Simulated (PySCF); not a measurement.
Gas-phase reaction: SnCl3 + H2O2 = Sn(OH)2 + 3 Cl

Computed with PySCF (xtb for GFN2) and rigid-rotor harmonic-oscillator thermochemistry at 1 bar. S°(298 K) at PBE0/def2-TZVP differs from the NASA 1993 table for H2O2 (-8 J/mol/K); whether the harmonic model or the table's entry is off was not settled. † marks an energy on the PBE0/def2-TZVP geometry and frequencies; other levels use their own. Open shells (unrestricted): SnCl3 (multiplicity 2), Cl (multiplicity 2, electronic degeneracy 6); the rest are closed-shell singlets. GFN2 has no spin-polarisation term. Spin-orbit splitting is ignored; it lowers the true energy and changes the entropy of Cl. Sn: scalar-relativistic def2 core potential, no spin-orbit coupling. No R ln 2 is added for the mirror-image form of H2O2. SnCl3, Sn(OH)2: computed as isolated molecules; such fragments, hydroxides, amides, oligomers or adducts are transient or little studied in the gas. The harmonic model lacks anharmonicity and excited electronic states, which grow with temperature; levels with a mode under 35 cm⁻¹ are left out. Internal rotation in H2O2, Sn(OH)2 is treated as a harmonic vibration of one conformer, which makes the entropy rough. Soft modes under 120 cm⁻¹ make the harmonic entropy rough for SnCl3. Warning, point group unlike the PBE0 one: H2O2 (GFN2-xTB).

```json
[
 {"level": "GFN2-xTB", "ΔE electronic, kJ": "458", "ΔH°(298 K), kJ": "450", "ΔS°(298 K), J/K": "216", "ΔG°(600 K), kJ": "318"},
 {"level": "M06-2X/def2-TZVP†", "ΔE electronic, kJ": "419", "ΔH°(298 K), kJ": "411", "ΔS°(298 K), J/K": "222", "ΔG°(600 K), kJ": "277"},
 {"level": "PBE/def2-SVP", "ΔE electronic, kJ": "460", "ΔH°(298 K), kJ": "454", "ΔS°(298 K), J/K": "217", "ΔG°(600 K), kJ": "322"},
 {"level": "PBE/def2-TZVP†", "ΔE electronic, kJ": "437", "ΔH°(298 K), kJ": "429", "ΔS°(298 K), J/K": "222", "ΔG°(600 K), kJ": "295"},
 {"level": "r2SCAN/def2-TZVP†", "ΔE electronic, kJ": "423", "ΔH°(298 K), kJ": "415", "ΔS°(298 K), J/K": "222", "ΔG°(600 K), kJ": "281"},
 {"level": "LDA/def2-TZVP†", "ΔE electronic, kJ": "548", "ΔH°(298 K), kJ": "540", "ΔS°(298 K), J/K": "222", "ΔG°(600 K), kJ": "405"},
 {"level": "ωB97X-V/def2-TZVP†", "ΔE electronic, kJ": "403", "ΔH°(298 K), kJ": "395", "ΔS°(298 K), J/K": "222", "ΔG°(600 K), kJ": "261"}
]
```
ΔH° is lowest at ωB97X-V/def2-TZVP† and highest at LDA/def2-TZVP†. No reference value is set beside these.
